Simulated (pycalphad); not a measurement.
An equivalent pycalphad script:

```python
from pycalphad import Database, equilibrium, calculate, variables as v
import numpy as np
db = Database('COST507.tdb')
comps = ['SN', 'ZN', 'VA']
phases = ['BCT_A5', 'HCP_ZN', 'LIQUID']
eq = equilibrium(db, comps, phases, {v.X('ZN'): 0.1817, v.T: np.arange(900, 299, -10), v.P: 101325, v.N: 1}, output=['HM', 'SM'])
```

Computed with pycalphad from the COST 507 light-alloy database (1999), at 1 atm. These are 1990s assessments: newer ones move some temperatures and phases. Amounts are mole fractions of atoms.

Results at three of the temperatures:

```
T = 690.00 K, P = 101325 Pa, N = 1 mol of atoms
G = -43418 J/mol, H = 19784 J/mol, S = 91.60 J/(mol K)  (SER reference)
chemical potentials (J/mol): Sn -44241, Zn -39710
phase             fraction      x(Sn)      x(Zn)
LIQUID              1.0000     0.8183     0.1817
```

```
T = 580.00 K, P = 101325 Pa, N = 1 mol of atoms
G = -33598 J/mol, H = 16749 J/mol, S = 86.80 J/(mol K)  (SER reference)
chemical potentials (J/mol): Sn -34511, Zn -29487
phase             fraction      x(Sn)      x(Zn)
LIQUID              1.0000     0.8183     0.1817
```

```
T = 390.00 K, P = 101325 Pa, N = 1 mol of atoms
G = -19642 J/mol, H = 2546 J/mol, S = 56.89 J/(mol K)  (SER reference)
chemical potentials (J/mol): Sn -20325, Zn -16566
phase             fraction      x(Sn)      x(Zn)
BCT_A5              0.8212     0.9965     0.0035
HCP_ZN              0.1788   6.46e-05     0.9999
```

Changes of the phase set, refined by bisection:

| T (°C) | phases above | phases below |
|---|---|---|
| 224.9 | liquid | hcp (Zn) + liquid |
| 198.5 | hcp (Zn) + liquid | bct (Sn) + hcp (Zn) |

HCP_ZN is hcp (Zn); BCT_A5 is bct (Sn).
